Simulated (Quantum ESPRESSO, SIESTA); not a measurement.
A SIESTA input for a self-consistent single point of V3Re (P1, 4 atoms in the cell) (DFT, LDA PW92, numerical atomic orbitals DZP, PseudoDojo LDA standard norm-conserving potentials (rewritten from UPF to PSML)):

```
# files in the folder: V.psml Re.psml (PseudoDojo LDA standard)
SystemName  V3Re
SystemLabel V3Re

NumberOfAtoms                4
NumberOfSpecies              2
%block ChemicalSpeciesLabel
  1 23 V
  2 75 Re
%endblock ChemicalSpeciesLabel
LatticeConstant              1.0 Bohr
%block LatticeVectors
     0.000000000    5.558480107    5.558480107
     5.558480107    0.000000000    5.558480107
     5.558480107    5.558480107    0.000000000
%endblock LatticeVectors
AtomicCoordinatesFormat      Ang
%block AtomicCoordinatesAndAtomicSpecies
     4.401498263    4.457394086    4.461014976  1
     1.464309968    1.494315404    1.483643928  1
    -0.029140658   -0.057887165   -0.060019696  1
     2.987592485    2.930440675    2.939620850  2
%endblock AtomicCoordinatesAndAtomicSpecies

XC.functional                LDA
XC.authors                   PW92
PAO.BasisSize                DZP
PAO.EnergyShift              0.01 Ry
MeshCutoff                   400 Ry
%block kgrid.MonkhorstPack
    5   0   0  0.0
    0   5   0  0.0
    0   0   5  0.0
%endblock kgrid.MonkhorstPack
OccupationFunction           MP
OccupationMPOrder            0
ElectronicTemperature        100.0 meV

MaxSCFIterations             150
SCF.Mixer.Method             Pulay
SCF.Mixer.Weight             0.2
SCF.Mixer.History            6
SCF.DM.Tolerance             1.0E-04
Diag.ParallelOverK           true
WriteForces                  true
```

**Question.** Translate this input to Quantum ESPRESSO.

**Answer.** One input that does it (others would too):

```fortran
&CONTROL
  calculation = 'scf'
  prefix = 'v3re'
  outdir = './out'
  pseudo_dir = './'
  tprnfor = .true.
  tstress = .true.
/
&SYSTEM
  ibrav = 0
  nat = 4
  ntyp = 2
  ecutwfc = 85
  occupations = 'smearing'
  smearing = 'gauss'
  degauss = 0.0073499
/
&ELECTRONS
  conv_thr = 1.0d-9
  mixing_beta = 0.5
/
ATOMIC_SPECIES
V     50.9415  V.upf
Re   186.2070  Re.upf
CELL_PARAMETERS {angstrom}
   0.000000000     2.941421000     2.941421000
   2.941421000     0.000000000     2.941421000
   2.941421000     2.941421000     0.000000000
ATOMIC_POSITIONS {angstrom}
V     4.401498263    4.457394086    4.461014976
V     1.464309968    1.494315403    1.483643928
V    -0.029140658   -0.057887165   -0.060019695
Re    2.987592485    2.930440675    2.939620850
K_POINTS {automatic}
5 5 5  0 0 0
```

Basis settings and potentials, where a program has them, do not carry over. This input uses DFT, LDA (PW92), plane waves, PseudoDojo standard norm-conserving (LDA) pseudopotentials. LDA parametrisations can differ slightly between programs.

The starting cell comes from a database of computed structures (which also holds hypothetical and non-ambient phases and stackings), without a prior relaxation at this level. Its atoms were displaced at random from the sites of space group no. 225. For this run, on top of that: lattice scaled by 0.98.
